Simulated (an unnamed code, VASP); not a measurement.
# YVO4 (Wakefieldite-(Y)) in two plane-wave programs, part 3 of 3

Wanted: the spread between two codes on one cell, functional and k mesh.

VASP 6.6.1 and the unnamed code.

So far. Step 4 (Side by side): The forces differ by 105 meV/Å r.m.s., which is 52.6 % of the r.m.s. force of 0.20 eV/Å (both taken over all components). The unnamed code's pressure holds a Pulay correction of 0.82 GPa; VASP's holds none.

## 7. VASP: band structure, PBE

Level of this step: PBE, spin-polarised from an antiferromagnetic start; plane waves and PAW (Y_sv, V_sv, O) (VASP).

The same cell, functional, mesh and smearing now go to VASP, with its own data sets and cutoff.

File INCAR:

```
SYSTEM = YVO4
PREC = Accurate
ENCUT = 460
EDIFF = 1E-06
NELM = 100
ISMEAR = 0
SIGMA = 0.03
LREAL = .FALSE.
ALGO = Normal
GGA = PE
NBANDS = 82
ISPIN = 2
MAGMOM = 0 0 2 -2 0 0 0 0 0 0 0 0
LASPH = .TRUE.
LMAXMIX = 4
LORBIT = 11
LWAVE = .FALSE.
LCHARG = .FALSE.
KPAR = 16
```

File POSCAR:

```
YVO4
1.0
   -3.5591500000      3.5591500000      3.1446500000
    3.5591500000     -3.5591500000      3.1446500000
    3.5591500000      3.5591500000     -3.1446500000
Y V O
2 2 8
Direct
    0.0000000000      0.0000000000      0.0000000000
    0.7500000000      0.2500000000      0.5000000000
    0.2500000000      0.7500000000      0.5000000000
    0.5000000000      0.5000000000      0.0000000000
    0.6763732602      0.8610229508      0.1846496906
    0.6110229508      0.9263732602      0.6846496906
    0.6763732602      0.4917235696      0.8153503094
    0.2417235696      0.9263732602      0.3153503094
    0.0736267398      0.7582764304      0.6846496906
    0.1389770492      0.3236267398      0.8153503094
    0.0736267398      0.3889770492      0.3153503094
    0.5082764304      0.3236267398      0.1846496906
```

File KPOINTS:

```
Automatic mesh
0
Gamma
6 6 6
0 0 0
```

File KPOINTS_OPT:

```
Line mode
8
Line-mode
Reciprocal
  0.00000000   0.00000000   0.00000000 GAMMA
  0.00000000   0.00000000   0.50000000 X

  0.00000000   0.00000000   0.50000000 X
 -0.50000000   0.50000000   0.50000000 M

 -0.50000000   0.50000000   0.50000000 M
  0.00000000   0.00000000   0.00000000 GAMMA

  0.00000000   0.00000000   0.00000000 GAMMA
  0.44516056   0.44516056  -0.44516056 Z

  0.44516056   0.44516056  -0.44516056 Z
  0.25000000   0.25000000   0.25000000 P

  0.25000000   0.25000000   0.25000000 P
  0.00000000   0.50000000   0.00000000 N

  0.00000000   0.50000000   0.00000000 N
 -0.44516056   0.55483944   0.44516056 Z1

 -0.44516056   0.55483944   0.44516056 Z1
 -0.50000000   0.50000000   0.50000000 M

  0.00000000   0.00000000   0.50000000 X
  0.25000000   0.25000000   0.25000000 P
```

The projector-augmented-wave data sets are Y_sv, V_sv and O (PBE family, release 64).

Launch:

```
> mpirun -np 16 vasp_std
```

Numbers of over 12 decimals in the logs are rounded to 6 here.

Log:

```text
[banner, memory and clock lines left out]
running   16 mpi-ranks, on    1 nodes
[...]
[... a notice as in an earlier step ...]

 LDA part: xc-table for (Slater+PW92), standard interpolation
 POSCAR, INCAR and KPOINTS ok, starting setup
[...]
entering main loop
       N       E                     dE             d eps       ncg     rms          rms(c)
DAV:   1     0.886746193938E+03    0.88675E+03   -0.47497E+04  9920   0.110E+03
DAV:   2    -0.650153044256E+02   -0.95176E+03   -0.89386E+03 10614   0.351E+02
DAV:   3    -0.132986493612E+03   -0.67971E+02   -0.67049E+02 11898   0.101E+02
DAV:   4    -0.135320995817E+03   -0.23345E+01   -0.23146E+01 15040   0.141E+01
[...]
DAV:  16    -0.107168118661E+03   -0.57865E-05   -0.26855E-05  9958   0.238E-02    0.244E-02
DAV:  17    -0.107168122621E+03   -0.39600E-05   -0.46745E-06 10048   0.846E-03    0.816E-03
DAV:  18    -0.107168121970E+03    0.65111E-06   -0.55726E-07  7736   0.628E-03
   1 F= -.10716812E+03 E0= -.10716812E+03  d E =-.425989E-13  mag=     0.0000
 Start KPOINTS_OPT (optional k-point list driver)
k-point batch [1-30\72]
       N       E                     dE             ncg
DAV:   1    -0.101448425909E+05   -0.50323E+05    10008
DAV:   2    -0.376581137446E+05   -0.27513E+05    10880
DAV:   3    -0.395901991968E+05   -0.19321E+04    12000
DAV:   4    -0.396625793088E+05   -0.72380E+02    15312
DAV:   5    -0.396639216383E+05   -0.13423E+01    11476
DAV:   6    -0.396639410914E+05   -0.19453E-01    11274
DAV:   7    -0.396639416050E+05   -0.51352E-03    11232
DAV:   8    -0.396639416227E+05   -0.17786E-04     8716
DAV:   9    -0.396639416236E+05   -0.81544E-06     7120
[...]
k-point batch [61-72\72]
       N       E                     dE             ncg
DAV:   1     0.351042402226E+05   -0.29254E+05     4048
DAV:   2     0.241556024568E+05   -0.10949E+05     4334
DAV:   3     0.233832167354E+05   -0.77239E+03     4884
DAV:   4     0.233562549360E+05   -0.26962E+02     5984
DAV:   5     0.233558309054E+05   -0.42403E+00     4600
DAV:   6     0.233558264532E+05   -0.44523E-02     4542
DAV:   7     0.233558263246E+05   -0.12854E-03     4528
DAV:   8     0.233558263199E+05   -0.47642E-05     3656
DAV:   9     0.233558263196E+05   -0.22887E-06     2864
```

Hardware: 16 MPI ranks of Intel Xeon 6975P-C (Granite Rapids), shared host.

OUTCAR, selected parts (step 7):

```text
  Total        2.3646354      2.3646354      1.7522586      0.0000000     -0.0000000      0.0000000
  in kB       23.7766074     23.7766074     17.6191073      0.0000000     -0.0000000      0.0000000
  external PRESSURE =      21.7241074 kB  Pullay stress =       0.0000000 kB

 POSITION                                       TOTAL-FORCE (eV/Angst)
 -----------------------------------------------------------------------------------
      0.00000      0.00000      0.00000        -0.000000     -0.000000      0.000000
     -0.00000      3.55915      1.57232        -0.000000     -0.000000      0.000000
      3.55915     -0.00000      1.57232        -0.000000     -0.000000      0.000000
      0.00000      0.00000      3.14465        -0.000000     -0.000000      0.000000
      1.31439      0.00000      4.25391        -0.042683     -0.000000     -0.171358
      3.55915      1.31439      2.68159        -0.000000     -0.042683     -0.171358
      2.24476      3.55915      1.10926         0.042683     -0.000000     -0.171358
      3.55915     -1.31439      2.68159        -0.000000      0.042683     -0.171358
      4.87354     -0.00000      0.46306        -0.042683     -0.000000      0.171358
      3.55915      2.24476     -1.10926        -0.000000      0.042683      0.171358
      2.24476      0.00000      0.46306         0.042683     -0.000000      0.171358
     -0.00000      1.31439      2.03539        -0.000000     -0.042683      0.171358
 -----------------------------------------------------------------------------------
    total drift:                               -0.000000      0.000000     -0.000000

  FREE ENERGIE OF THE ION-ELECTRON SYSTEM (eV)
  ---------------------------------------------------
  free  energy   TOTEN  =      -107.1681219703 eV

  energy  without entropy=     -107.1681219703  energy(sigma->0) =     -107.16812197

 magnetization (x)
# of ion       s       p       d       f       tot
--------------------------------------------------
    1       -0.000   0.000   0.000   0.000   0.000
    2        0.000  -0.000  -0.000  -0.000  -0.000
    3        0.000  -0.000   0.000   0.000   0.000
    4       -0.000   0.000  -0.000   0.000  -0.000
    5       -0.000  -0.000   0.000   0.000  -0.000
    6        0.000   0.000   0.000   0.000   0.000
    7       -0.000  -0.000   0.000   0.000  -0.000
    8        0.000   0.000   0.000   0.000   0.000
    9        0.000   0.000   0.000   0.000   0.000
   10       -0.000  -0.000   0.000   0.000  -0.000
   11        0.000   0.000   0.000   0.000   0.000
   12       -0.000  -0.000   0.000   0.000  -0.000
--------------------------------------------------
tot          0.000   0.000   0.000   0.000   0.000

[... 2 parts as in an earlier step ...]

[... 1 further part left out ...]
[key lines of the parts left out:]
E-fermi :   1.5258
```

The run ends at a pressure of 2.17 GPa, with forces up to 0.18 eV/Å.

## 8. Side by side

Compared:

```
      quantity  unnamed  VASP  difference
pressure (GPa)    2.47  2.17       +0.30
```

Forces on 10 of the 12 atoms, picked by the larger force of the two programs (eV/Å; atoms numbered as in POSCAR):

```
atom        unnamed x, y, z           VASP x, y, z
  V3    0.000, 0.000, 0.000    0.000, 0.000, 0.000
  V4    0.000, 0.000, 0.000    0.000, 0.000, 0.000
  O5  -0.158, 0.000, -0.261  -0.043, 0.000, -0.171
  O6  0.000, -0.158, -0.261  0.000, -0.043, -0.171
  O7   0.158, 0.000, -0.261   0.043, 0.000, -0.171
  O8   0.000, 0.158, -0.261   0.000, 0.043, -0.171
  O9   -0.158, 0.000, 0.261   -0.043, 0.000, 0.171
 O10    0.000, 0.158, 0.261    0.000, 0.043, 0.171
 O11    0.158, 0.000, 0.261    0.043, 0.000, 0.171
 O12   0.000, -0.158, 0.261   0.000, -0.043, 0.171
```

The forces differ by 69 meV/Å r.m.s., which is 82.5 % of the r.m.s. force of 0.08 eV/Å (both taken over all components). The unnamed code's pressure holds a Pulay correction of 0.59 GPa; VASP's holds none.

## 9. Looking for the cause

The difference is large enough to ask for its cause, so further runs change the set-up of one program at a time, as the table lists.

```csv
run,r.m.s. force difference (meV/Å)
as above,69
The unnamed code's larger PAW set (cutoff 930 eV),66
norm-conserving potentials (cutoff 1240 eV),57
```

Wall times of the further runs, in the table's order: the unnamed code 5 min and the unnamed code 2.6 min, on 4 threads of Arm Neoverse V1, shared host.

## 10. VASP: band structure, r2SCAN

Levels along a path test the potential and the projectors away from the mesh points.

Edit INCAR of step 7 so:

```diff
@@ -9,3 +9,4 @@
 ALGO = Normal
-GGA = PE
+METAGGA = R2SCAN
+LASPH = .TRUE.
 NBANDS = 82
@@ -13,3 +14,2 @@
 MAGMOM = 0 0 2 -2 0 0 0 0 0 0 0 0
-LASPH = .TRUE.
 LMAXMIX = 4
```

POSCAR is that of step 7.

KPOINTS is that of step 7.

KPOINTS_OPT is that of step 7.

Launch:

```
> mpirun -np 16 vasp_std
```

Log:

```text
[banner, memory and clock lines left out]
running   16 mpi-ranks, on    1 nodes
[...]
[... a notice as in an earlier step ...]

|                                                                             |
|               ----> ADVICE to this user running VASP <----                  |
|                                                                             |
|     You enforced a specific xc type in the INCAR file but a different       |
|     [... a line on the potential file left out ...]
|     I HOPE YOU KNOW WHAT YOU ARE DOING!                                     |
|                                                                             |

 LDA part: xc-table for (None), standard interpolation
 POSCAR, INCAR and KPOINTS ok, starting setup
[...]
entering main loop
       N       E                     dE             d eps       ncg     rms          rms(c)
DAV:   1     0.833764905763E+03    0.83376E+03   -0.48231E+04  9936   0.112E+03
DAV:   2    -0.141060410078E+03   -0.97483E+03   -0.91632E+03 10552   0.359E+02
[...]
1 F= -.15629122E+03 E0= -.15629122E+03  d E =-.243477E-44  mag=     0.0000
 Start KPOINTS_OPT (optional k-point list driver)
k-point batch [1-30\72]
       N       E                     dE             ncg
DAV:   1    -0.118445718300E+05   -0.52023E+05    10016
DAV:   2    -0.403726940388E+05   -0.28528E+05    10882
DAV:   3    -0.423505428224E+05   -0.19778E+04    11984
DAV:   4    -0.424227087981E+05   -0.72166E+02    15456
DAV:   5    -0.424239990183E+05   -0.12902E+01    11508
DAV:   6    -0.424240178543E+05   -0.18836E-01    11442
DAV:   7    -0.424240183706E+05   -0.51626E-03    11272
DAV:   8    -0.424240183881E+05   -0.17514E-04     8676
DAV:   9    -0.424240183889E+05   -0.82293E-06     7072
[...]
k-point batch [61-72\72]
       N       E                     dE             ncg
DAV:   1     0.344205121345E+05   -0.29938E+05     4064
DAV:   2     0.230716018120E+05   -0.11349E+05     4348
DAV:   3     0.222796955692E+05   -0.79191E+03     4882
DAV:   4     0.222525806891E+05   -0.27115E+02     5992
DAV:   5     0.222521689417E+05   -0.41175E+00     4608
DAV:   6     0.222521645318E+05   -0.44099E-02     4550
DAV:   7     0.222521644106E+05   -0.12122E-03     4534
DAV:   8     0.222521644064E+05   -0.41429E-05     3552
DAV:   9     0.222521644062E+05   -0.20143E-06     2852
```

OUTCAR, selected parts (step 10):

```text
  Total       -0.8766950     -0.8766950     -1.4725465      0.0000000     -0.0000000      0.0000000
  in kB       -8.8152421     -8.8152421    -14.8065787      0.0000000     -0.0000000      0.0000000
  external PRESSURE =     -10.8123543 kB  Pullay stress =       0.0000000 kB

 POSITION                                       TOTAL-FORCE (eV/Angst)
 -----------------------------------------------------------------------------------
      0.00000      0.00000      0.00000        -0.000000      0.000000      0.000000
     -0.00000      3.55915      1.57232        -0.000000      0.000000      0.000000
      3.55915     -0.00000      1.57232        -0.000000      0.000000      0.000000
      0.00000      0.00000      3.14465        -0.000000      0.000000      0.000000
      1.31439      0.00000      4.25391        -0.285907      0.000000     -0.348958
      3.55915      1.31439      2.68159         0.000000     -0.285907     -0.348958
      2.24476      3.55915      1.10926         0.285907      0.000000     -0.348958
      3.55915     -1.31439      2.68159        -0.000000      0.285907     -0.348958
      4.87354     -0.00000      0.46306        -0.285907      0.000000      0.348958
      3.55915      2.24476     -1.10926        -0.000000      0.285907      0.348958
      2.24476      0.00000      0.46306         0.285907      0.000000      0.348958
     -0.00000      1.31439      2.03539        -0.000000     -0.285907      0.348958
 -----------------------------------------------------------------------------------
    total drift:                               -0.000000      0.000000     -0.000000

  FREE ENERGIE OF THE ION-ELECTRON SYSTEM (eV)
  ---------------------------------------------------
  free  energy   TOTEN  =      -156.2912204906 eV

  energy  without entropy=     -156.2912204906  energy(sigma->0) =     -156.29122049

[... 3 parts as in an earlier step ...]

[... 1 further part left out ...]
[key lines of the parts left out:]
E-fermi :   1.2809
```

The run ends at a pressure of -1.08 GPa, with forces up to 0.45 eV/Å.

## 11. The unnamed code: band structure, r2SCAN

The same cell, functional, mesh and smearing now go to the unnamed code, which takes its cutoff from its data sets.

File input.yaml:

```yaml
crystal:
  lattice:
    - [-3.55915, 3.55915, 3.14465]
    - [3.55915, -3.55915, 3.14465]
    - [3.55915, 3.55915, -3.14465]
  atoms:
    - { symbol: "Y", position: [0.0, 0.0, 0.0] }
    - { symbol: "Y", position: [0.75, 0.25, 0.5] }
    - { symbol: V, position: [0.25, 0.75, 0.5], spin: 2.0 }
    - { symbol: V, position: [0.5, 0.5, 0.0], spin: -2.0 }
    - { symbol: O, position: [0.6763732602, 0.8610229508, 0.1846496906] }
    - { symbol: O, position: [0.6110229508, 0.9263732602, 0.6846496906] }
    - { symbol: O, position: [0.6763732602, 0.4917235696, 0.8153503094] }
    - { symbol: O, position: [0.2417235696, 0.9263732602, 0.3153503094] }
    - { symbol: O, position: [0.0736267398, 0.7582764304, 0.6846496906] }
    - { symbol: O, position: [0.1389770492, 0.3236267398, 0.8153503094] }
    - { symbol: O, position: [0.0736267398, 0.3889770492, 0.3153503094] }
    - { symbol: O, position: [0.5082764304, 0.3236267398, 0.1846496906] }
hamiltonian:
  xc: r2scan
  pseudopotentials: { kind: paw }
magnetization:
  spin_polarized: true
kpoints:
  mp_grid: { grid: [6, 6, 6] }
  band_path:
    path:
      - [0.0, 0.0, 0.0]
      - [0.0, 0.0, 0.14286]
      - [0.0, 0.0, 0.28571]
      - [0.0, 0.0, 0.5]
      - [-0.07143, 0.07143, 0.5]
      - [-0.28571, 0.28571, 0.5]
      - [-0.42857, 0.42857, 0.5]
      - [-0.42857, 0.42857, 0.42857]
      - [-0.28571, 0.28571, 0.28571]
      - [-0.07143, 0.07143, 0.07143]
      - [0.0, 0.0, 0.0]
      - [0.12719, 0.12719, -0.12719]
      - [0.31797, 0.31797, -0.31797]
      - [0.44516, 0.44516, -0.44516]
      - [0.3894, 0.3894, -0.24654]
      - [0.33364, 0.33364, -0.04793]
      - [0.25, 0.25, 0.25]
      - [0.21429, 0.28571, 0.21429]
      - [0.10714, 0.39286, 0.10714]
      - [0.03571, 0.46429, 0.03571]
      - [0.0, 0.5, 0.0]
      - [-0.19078, 0.5235, 0.19078]
      - [-0.31797, 0.53917, 0.31797]
      - [-0.44516, 0.55484, 0.44516]
      - [-0.46083, 0.53917, 0.46083]
      - [-0.48433, 0.51567, 0.48433]
      - [-0.5, 0.5, 0.5]
      - [0.07143, 0.07143, 0.42857]
      - [0.14286, 0.14286, 0.35714]
      - [0.25, 0.25, 0.25]
    npoints: 1
scf:
  occupations: { method: gaussian, width: 0.03 }
  n_extra_bands: 16
output:
  forces: true
  stress: true
  eigenvalues: true
```

Launch:

```
> dft run input.yaml --threads 4 --pin off --max-ram 9216MiB --backend cpu --events-out ev --progress --plain --runs-dir out
```

Log:

```text
[...]
Crystal: 12 atoms, lattice volume = 159.340 Å³
Basis set: ecut = 500 eV, 4023 PW (Γ), exchange–correlation on 180×180×180 points (64 copies of the dense FFT grid, shifted against one another)
Bands: 64, of which v1, the nominal top of the filled ones, is band 48 counted from 1 (47 counted from 0)
Symmetry: 8 space group operations
[...]
k-point 1 ↑: bands = [... 44 lower, 5.4164, 5.4447, 5.5321, 5.8367, 9.2515, 9.8382, 9.9802, 10.0819, ... 12 higher]
  k-point 2 ↑: bands = [... 44 lower, 5.2121, 5.3047, 5.5140, 5.6760, 9.5371, 9.8534, 9.8988, 10.1020, ... 12 higher]
  k-point 29 ↓: bands = [... 44 lower, 5.0890, 5.0890, 5.3596, 5.3596, 9.8573, 9.8573, 10.0910, 10.0910, ... 12 higher]
[key lines of the parts left out:]
SCF converged after 17 iterations
Magnetization: 0.0000 μB (48.0000 up, 48.0000 down)
Free energy (F): -18120.974739 eV
Fermi energy:    7.517196 eV
P = ⅓ Tr σ = -1.2413 GPa (-12.413 kbar)
```

Wall time 2.8 min (4 threads of Arm Neoverse V1, shared host); peak memory 1.4 GiB.

## 12. Differences

What differs besides the data sets and the points named for the pairs above, as far as they apply: VASP keeps PBE cores, the unnamed code makes them for the functional; the cutoff is 500 eV in the unnamed code and 460 eV in VASP. Total energies have different zeros and are not compared.

Compared:

```
      quantity  unnamed  VASP  difference
pressure (GPa)   -1.24  -1.08       -0.16
```

Forces on 10 of the 12 atoms, picked by the larger force of the two programs (eV/Å; atoms numbered as in POSCAR):

```csv
atom,"unnamed code x, y, z","VASP x, y, z"
V3,"0.000, 0.000, 0.000","0.000, 0.000, 0.000"
V4,"0.000, 0.000, 0.000","0.000, 0.000, 0.000"
O5,"-0.444, 0.000, -0.468","-0.286, 0.000, -0.349"
O6,"0.000, -0.444, -0.468","0.000, -0.286, -0.349"
O7,"0.444, 0.000, -0.468","0.286, 0.000, -0.349"
O8,"0.000, 0.444, -0.468","0.000, 0.286, -0.349"
O9,"-0.444, 0.000, 0.468","-0.286, 0.000, 0.349"
O10,"0.000, 0.444, 0.468","0.000, 0.286, 0.349"
O11,"0.444, 0.000, 0.468","0.286, 0.000, 0.349"
O12,"0.000, -0.444, 0.468","0.000, -0.286, 0.349"
```

The forces differ by 93 meV/Å r.m.s., which is 43.8 % of the r.m.s. force of 0.21 eV/Å (both taken over all components). The unnamed code's pressure holds a Pulay correction of 0.11 GPa; VASP's holds none.

## 13. Looking for the cause

The difference is large enough to ask for its cause, so further runs change the set-up of one program at a time, as the table lists.

```csv
run,r.m.s. force difference (% of the r.m.s. force)
as above,44
"cores kept as stored, as VASP does",45
The unnamed code's larger PAW set (cutoff 930 eV),45
norm-conserving potentials (cutoff 1290 eV),43
```

Wall times of the further runs, in the table's order: the unnamed code 2.8 min, the unnamed code 8.9 min and the unnamed code 6.9 min, on 4 threads of Arm Neoverse V1, shared host.

## 14. Results

```yaml
r_m_s_force_difference_band_structure_lda: 105 meV/Å
r_m_s_force_difference_band_structure_pbe: 69 meV/Å
r_m_s_force_difference_band_structure_r2scan: 44 % of the r.m.s. force
```

What this shows: The r.m.s. force difference is 44 % of the r.m.s. force (band structure, r2SCAN), beyond the 3 % picked in this series as the mark of a large difference. For band structure, LDA: no further run halves the r.m.s. force difference; only the unnamed code's side was varied, and the unnamed code's runs with other potentials lie closer to each other than to VASP, which for this quantity points to VASP's side; this was not tested here. For band structure, PBE: no further run halves the r.m.s. force difference; only the unnamed code's side was varied, and the unnamed code's runs with other potentials lie closer to each other than to VASP, which for this quantity points to VASP's side; this was not tested here. For band structure, r2SCAN: no further run halves the r.m.s. force difference; only the unnamed code's side was varied, and the unnamed code's runs with other potentials lie closer to each other than to VASP, which for this quantity points to VASP's side; this was not tested here. 4 further runs on this material are not shown. How closely two codes agree says nothing of how well the functional describes the real material.

[Lines on the potential files, build, host, timing and source positions are cut from VASP's logs without a mark.]

[Logs are printed without paths, hosts, clocks, repeated set-up lines and the standing remarks that a program may print on its own settings, such as how far it seeks lower states.]

[Hosts, paths, dates, database ids (printed as entryN), source tags and the programs' standing remarks are cut or masked in the printed files.]
